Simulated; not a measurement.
# Mg on Rh(111): change of the work function, part 2 of 3

Aim: the work function of Rh(111) at several coverages of Mg (fcc site), and the dipole that each adsorbate carries.

Plane-wave DFT, PBE, built-in PAW.

So far, work function, upper face (eV): step 2 (the clean slab) 5.17; step 3 (37 atoms, coverage 0.111 ML, cell 3x3) 3.63.

### 4. The covered slab, k-mesh 6×6×1, coverage 0.25 ML

System of this step: Mg/Rh(111). The cell holds 17 atoms: 16 Rh and 1 Mg. Its edges and angles: a = 5.374 Å, b = 5.374 Å, c = 27.042 Å, α = 90.0°, β = 90.0°, γ = 60.0°. Vacuum lies along c.

Another coverage, to see how the dipoles act on each other as their distance changes.

Contents of input.yaml:

```yaml
crystal:
  lattice:
    - [5.374011537, -1.0e-10, 0.0]
    - [2.6870057685, 4.6540305112, 0.0]
    - [0.0, 0.0, 27.0415980123]
  atoms:
    - { symbol: Rh, position: [0.0, 0.0, 0.3328205676] }
    - { symbol: Rh, position: [0.1666666667, 0.1666666667, 0.4139522752] }
    - { symbol: Rh, position: [0.3333333333, 0.3333333333, 0.4949444203] }
    - { symbol: Rh, position: [0.0, 0.0, 0.5759204935] }
    - { symbol: Rh, position: [0.0, 0.5, 0.3328205676] }
    - { symbol: Rh, position: [0.1666666667, 0.6666666667, 0.4139522752] }
    - { symbol: Rh, position: [0.3333333333, 0.8333333333, 0.4949444203] }
    - { symbol: Rh, position: [0.0, 0.5, 0.5759204935] }
    - { symbol: Rh, position: [0.5, 0.0, 0.3328205676] }
    - { symbol: Rh, position: [0.6666666667, 0.1666666667, 0.4139522752] }
    - { symbol: Rh, position: [0.8333333333, 0.3333333333, 0.4949444203] }
    - { symbol: Rh, position: [0.5, 0.0, 0.5759204935] }
    - { symbol: Rh, position: [0.5, 0.5, 0.3328205676] }
    - { symbol: Rh, position: [0.6666666667, 0.6666666667, 0.4139522752] }
    - { symbol: Rh, position: [0.8333333333, 0.8333333333, 0.4949444203] }
    - { symbol: Rh, position: [0.5, 0.5, 0.5759204935] }
    - { symbol: Mg, position: [0.1666666667, 0.1666666667, 0.6671794324] }
kpoints:
  mp_grid: { grid: [6, 6, 1] }
hamiltonian:
  xc: pbe
scf:
  occupations: { method: fermi_dirac, width: 0.1 }
  convergence: { dr2_threshold: 1.0e-08 }
efield:
  axis: 3
  dipole_correction: true
  ramp_position: 0.97
  ramp_width: 0.06
relax:
  f_tol: 0.02
  max_steps: 60
  constraints: [{ sites: [0, 1, 4, 5, 8, 9, 12, 13] }]
output:
  dos: { projected: true, e_range: [-8, 4] }
  write_potential: true
  write_density: true
  volumetric_format: npy
  elf: true
```

Run with:

```
$ dft run input.yaml --threads 4 --pin off --max-ram 16384MiB --backend cpu --events-out ev --progress --plain --runs-dir out
```

It took 2.5 min on 4 threads of Arm Neoverse V1, shared host; peak memory 2.7 GiB.

The steps of the relaxation:

```
step  energy less that of the first step (eV)  largest force component (eV/Å)
   1                                   0.0000                          1.2833
   2                                  -0.2377                          0.8197
   3                                  -0.3154                          0.1864
   4                                  -0.3216                          0.0558
   5                                  -0.3226                          0.0068
```

Forces are held to the 6 operations that the run works with; a distortion that breaks them can't arise in this run.

The atoms that moved most (Å):

```
atom      dx      dy      dz  length
Mg17   0.000   0.000  -0.384   0.384
Rh16   0.000   0.000   0.065   0.065
 Rh4  -0.027  -0.016   0.014   0.034
 Rh8   0.000   0.031   0.014   0.034
Rh12   0.027  -0.016   0.014   0.034
 Rh3   0.003   0.002   0.023   0.023
 Rh7   0.000  -0.004   0.023   0.023
Rh11  -0.003   0.002   0.023   0.023
```

The relaxed structure:

```cif
data_structure
_symmetry_space_group_name_H-M 'P 1'
_symmetry_Int_Tables_number 1
_cell_length_a 5.3740
_cell_length_b 5.3740
_cell_length_c 27.0416
_cell_angle_alpha 90.000
_cell_angle_beta 90.000
_cell_angle_gamma 60.000
_cell_volume 676.33
loop_
_atom_site_label
_atom_site_type_symbol
_atom_site_fract_x
_atom_site_fract_y
_atom_site_fract_z
_atom_site_occupancy
Rh1 Rh 0.00000 0.00000 0.33282 1
Rh2 Rh 0.16667 0.16667 0.41395 1
Rh3 Rh 0.33374 0.33374 0.49578 1
Rh4 Rh 0.99667 0.99667 0.57645 1
Rh5 Rh 0.00000 0.50000 0.33282 1
Rh6 Rh 0.16667 0.66667 0.41395 1
Rh7 Rh 0.33374 0.83253 0.49578 1
Rh8 Rh 0.99667 0.50667 0.57645 1
Rh9 Rh 0.50000 0.00000 0.33282 1
Rh10 Rh 0.66667 0.16667 0.41395 1
Rh11 Rh 0.83253 0.33374 0.49578 1
Rh12 Rh 0.50667 0.99667 0.57645 1
Rh13 Rh 0.50000 0.50000 0.33282 1
Rh14 Rh 0.66667 0.66667 0.41395 1
Rh15 Rh 0.83333 0.83333 0.49427 1
Rh16 Rh 0.50000 0.50000 0.57832 1
Mg17 Mg 0.16667 0.16667 0.65298 1
```

This step gave:

* energy at zero smearing: -104364.2546 eV
* work function, upper face: 2.894 eV
* work function, lower face: 5.170 eV
* dipole along the normal: 0.3146 e·Å
* step between the vacuum levels: -2.276 eV

The density of states has structure finer than the step of the table below, so its rows give means over 0.25 eV, whole bins alone (the curve runs from -8 to 1.98 eV). Peaks (eV: height): -3.850: 55.8, -2.890: 73.4, -2.830: 46.2, -2.740: 87.3, -1.590: 48.6, -1.530: 49.7, 0.240: 68.1.

The density of states by energy, zero at the Fermi level; means over each step:

```
energy (eV)  density of states (states/eV a cell)
      -7.75                                     0
      -7.50                                0.0679
      -7.25                                 0.864
      -7.00                                 0.876
      -6.75                                  1.01
      -6.50                                  1.07
      -6.25                                  1.89
      -6.00                                  3.86
      -5.75                                  10.2
      -5.50                                  20.3
      -5.25                                  25.0
      -5.00                                  29.5
      -4.75                                  22.5
      -4.50                                  22.7
      -4.25                                  21.9
      -4.00                                  16.7
      -3.75                                  26.1
      -3.50                                  18.8
      -3.25                                  21.0
      -3.00                                  32.4
      -2.75                                  43.1
      -2.50                                  31.9
      -2.25                                  28.7
      -2.00                                  22.8
      -1.75                                  19.6
      -1.50                                  32.1
      -1.25                                  17.5
      -1.00                                  22.5
      -0.75                                  31.4
      -0.50                                  26.3
      -0.25                                  22.4
       0.00                                  26.8
       0.25                                  34.4
       0.50                                  30.0
       0.75                                  17.1
       1.00                                  8.66
       1.25                                  3.06
       1.50                                  8.52
       1.75                                  5.07
```

Projected DOS per atom over height of the atomic layer and energy from the Fermi level. Layers: Rh4 Rh4 Rh4 Rh4 Mg from below.

Ten even steps from '_' (0.00 states/eV) to '@' (2.33 states/eV), each cell a mean:
```
........__
..__......
--------::
##%%@@**::
##++++##..
%%++++%%__
%%++++##__
##++****__
##====**..
@@**##@@..
%%%%%%@@..
++******..
==++++++__
++====++__
****++++__
==@@@@++__
::####::__
__::..____
__________
__________
__________
__________
```
Columns: height of the atomic layer (Å) from 9 to 17.7; rows upwards: energy from the Fermi level (eV) from -7.96 to 1.95.

Electrostatic potential energy in the ca plane at fractional y = 0.167, with atoms of Rh and Mg within 0.2 Å of it. With pseudopotentials it is smooth inside the atoms' cores, unlike the true potential.

Ten even steps from '0' (-61 eV) to '9' (9 eV), each cell a mean:
```
64689998999865589875689999999999999999999999
65689988899865589875689999999999999999999999
87899853479987899987899999999999999999999999
99998500048999999999999999999999999999999999
99998400028999999999999999999999999999999999
98998610048999999999999999999999999999999999
77789864589987789987789999999999999999999999
64689998899865589875689999999999999999999999
65689988899865689875689998999999999999999999
87899853479987899988899876789999999999999999
99998500048999999999999731378999999999999999
99998400028999999999998600168999999999999999
99998510048999999999999731378999999999999999
77789864689987789987789887789999999999999999
```
Columns run along c (16.0 Å, from fractional 0.32 to 0.91 of the cell; values clipped at the 3rd and 97th percentile), rows up along a (5.4 Å). Atoms in or near the plane, at fractional coordinates: Rh at (0.41, 0.17), Rh at (0.41, 0.67), Mg at (0.65, 0.17).

ELF in the ca plane at fractional y = 0.167, with atoms of Rh and Mg within 0.2 Å of it. It is the smooth field of the valence electrons, not physical close to the nuclei.

Ten even steps from '0' (0.00) to '9' (0.85), each cell a mean:
```
45422222222245422234433432247875320000000000
44422222222245422234432345555542100000000000
33222245532223322223322233332110000000000000
32222478852322222222332221110000000000000000
33332589862333222223333221100000000000000000
22222478752322222222222222110000000000000000
33322245432223322223322333333211000000000000
45422222222245422234433344556543100000000000
44422223222244422234433422237876421000000000
33222245532223322222233212104898642000000000
32222478852322222222332144411799753100000000
33332589862233222223342242421799853100000000
22222478752322222222333134412799752100000000
33322245432223322223333211114898631000000000
```
Columns run along c (16.0 Å, from fractional 0.32 to 0.91 of the cell), rows up along a (5.4 Å). Atoms in or near the plane, at fractional coordinates: Rh at (0.41, 0.17), Rh at (0.41, 0.67), Mg at (0.65, 0.17).

Valence density in the ca plane at fractional y = 0.167, with atoms of Rh and Mg within 0.2 Å of it. It is the smooth field of the valence electrons, not physical close to the nuclei.

Ten steps, logarithmic in the rise over the least value, from '0' (0 e/Å³) to '9' (24 e/Å³), each cell a mean:
```
44421122211234422234421100000000000000000000
34321122211234422234421000000000000000000000
23221245431123321123221000000000000000000000
11112478752112111111110000000000000000000000
11112578852111111111110000000000000000000000
12212467742112111112210000000000000000000000
33321245421223321123321000000000000000000000
44421122211234422234421000000000000000000000
34321122211234422234421100000000000000000000
23221245531123321122221123200000000000000000
11112478752112111111111268610000000000000000
11112578852111111111111389820000000000000000
12212467742112111112111267510000000000000000
33321244421123321123321112100000000000000000
```
Columns run along c (16.0 Å, from fractional 0.32 to 0.91 of the cell), rows up along a (5.4 Å). Atoms in or near the plane, at fractional coordinates: Rh at (0.41, 0.17), Rh at (0.41, 0.67), Mg at (0.65, 0.17).

The relaxation took 5 steps and lowered the energy by 0.32 eV; the largest force on the free atoms ends at 0.0068 eV/Å.

By hand: a sheet of dipoles makes a step −p/(ε₀A) in the electron's potential. With e/ε₀ = 180.95 V·Å, p = 0.3146 e·Å and A = 25.01 Å², that is −180.95 × (0.3146) / 25.01 = -2.276 eV, and the two vacuum levels of the run differ by -2.276 eV.

The covered face has 2.89 eV, -2.27 eV against the clean one; the bare back face has moved by +0.00 eV, a measure of how thin the slab is.

### 5. Adsorbate added, k-mesh 6×6×1, coverage 0.5 ML

System of this step: Mg/Rh(111). The cell holds 18 atoms: 16 Rh and 2 Mg. Its edges and angles: a = 5.374 Å, b = 5.374 Å, c = 27.042 Å, α = 90.0°, β = 90.0°, γ = 60.0°. Vacuum lies along c.

input.yaml, as its differences from that of step 4:

```diff
@@ -23,2 +23,3 @@
     - { symbol: Mg, position: [0.1666666667, 0.1666666667, 0.6671794324] }
+    - { symbol: Mg, position: [0.6666666667, 0.1666666667, 0.6671794324] }
 kpoints:
```

Wall time 4.9 min (4 threads); peak memory 3.2 GiB.

The steps of the relaxation:

```
step  energy less that of the first step (eV)  largest force component (eV/Å)
   1                                   0.0000                          0.8222
   2                                  -0.2938                          0.1626
   3                                  -0.3218                          0.0826
   4                                  -0.3327                          0.0360
   5                                  -0.3342                          0.0101
```

Forces are held to the 4 operations that the run works with; a distortion that breaks them can't arise in this run.

The atoms that moved most (Å):

```
atom     dx      dy      dz  length
Mg18  0.000  -0.293  -0.263   0.394
Mg17  0.000  -0.293  -0.263   0.394
 Rh8  0.000   0.007   0.077   0.077
Rh16  0.000   0.007   0.077   0.077
Rh11  0.000   0.007   0.035   0.036
 Rh3  0.000   0.007   0.035   0.036
Rh12  0.000  -0.023   0.009   0.024
 Rh4  0.000  -0.023   0.009   0.024
```

Final coordinates:

```cif
data_structure
_symmetry_space_group_name_H-M 'P 1'
_symmetry_Int_Tables_number 1
_cell_length_a 5.3740
_cell_length_b 5.3740
_cell_length_c 27.0416
_cell_angle_alpha 90.000
_cell_angle_beta 90.000
_cell_angle_gamma 60.000
_cell_volume 676.33
loop_
_atom_site_label
_atom_site_type_symbol
_atom_site_fract_x
_atom_site_fract_y
_atom_site_fract_z
_atom_site_occupancy
Rh1 Rh 0.00000 0.00000 0.33282 1
Rh2 Rh 0.16667 0.16667 0.41395 1
Rh3 Rh 0.33262 0.33476 0.49625 1
Rh4 Rh 0.00246 0.99509 0.57624 1
Rh5 Rh 0.00000 0.50000 0.33282 1
Rh6 Rh 0.16667 0.66667 0.41395 1
Rh7 Rh 0.33353 0.83295 0.49448 1
Rh8 Rh 0.99925 0.50150 0.57875 1
Rh9 Rh 0.50000 0.00000 0.33282 1
Rh10 Rh 0.66667 0.16667 0.41395 1
Rh11 Rh 0.83262 0.33476 0.49625 1
Rh12 Rh 0.50246 0.99509 0.57624 1
Rh13 Rh 0.50000 0.50000 0.33282 1
Rh14 Rh 0.66667 0.66667 0.41395 1
Rh15 Rh 0.83353 0.83295 0.49448 1
Rh16 Rh 0.49925 0.50150 0.57875 1
Mg17 Mg 0.19810 0.10380 0.65744 1
Mg18 Mg 0.69810 0.10380 0.65744 1
```

The density of states has structure finer than the step of the table below, so its rows give means over 0.25 eV, whole bins alone (the curve runs from -8 to 1.98 eV). Peaks (eV: height): -5.080: 39.4, -3.850: 39.4, -3.190: 40.4, -2.830: 47.2, -2.440: 42.9, -2.260: 42.0, 0.060: 38.3.

Density of states against energy, zero at the Fermi level; means over each step:

```
energy (eV)  density of states (states/eV a cell)
      -7.75                                     0
      -7.50                                0.0823
      -7.25                                 0.882
      -7.00                                 0.877
      -6.75                                  1.01
      -6.50                                  1.11
      -6.25                                  2.09
      -6.00                                  3.63
      -5.75                                  10.2
      -5.50                                  19.6
      -5.25                                  24.0
      -5.00                                  30.0
      -4.75                                  22.7
      -4.50                                  23.8
      -4.25                                  22.9
      -4.00                                  20.1
      -3.75                                  20.9
      -3.50                                  17.8
      -3.25                                  22.6
      -3.00                                  27.9
      -2.75                                  39.3
      -2.50                                  33.1
      -2.25                                  31.7
      -2.00                                  21.7
      -1.75                                  22.5
      -1.50                                  27.1
      -1.25                                  18.9
      -1.00                                  27.2
      -0.75                                  30.6
      -0.50                                  26.0
      -0.25                                  24.4
       0.00                                  27.9
       0.25                                  29.5
       0.50                                  31.4
       0.75                                  16.7
       1.00                                 10.00
       1.25                                  4.12
       1.50                                  5.32
       1.75                                  8.58
```

The relaxation took 5 steps and lowered the energy by 0.33 eV; the largest force on the free atoms ends at 0.010 eV/Å.

The covered face has 3.73 eV, -1.43 eV against the clean one; the bare back face has moved by -0.01 eV, a measure of how thin the slab is.

(Continued in part 3 of 3.)

[Logs are printed without paths, hosts, clocks, repeated set-up lines and the standing remarks that a program may print on its own settings, such as how far it seeks lower states.]

[Hosts, paths, dates, database ids (printed as entryN), source tags and the programs' standing remarks are cut or masked in the printed files.]

[Maps of the electrostatic potential energy from the program leave out the sawtooth potential of an applied field or a dipole correction, so their vacuum need not be flat; planar profiles and work functions include it.]

[The density of states shown here was stored with 400 of the rows of the run's finer table, so its peaks can read low, often by over a quarter, or be missed, and its means over a window can be off by a tenth or more.]
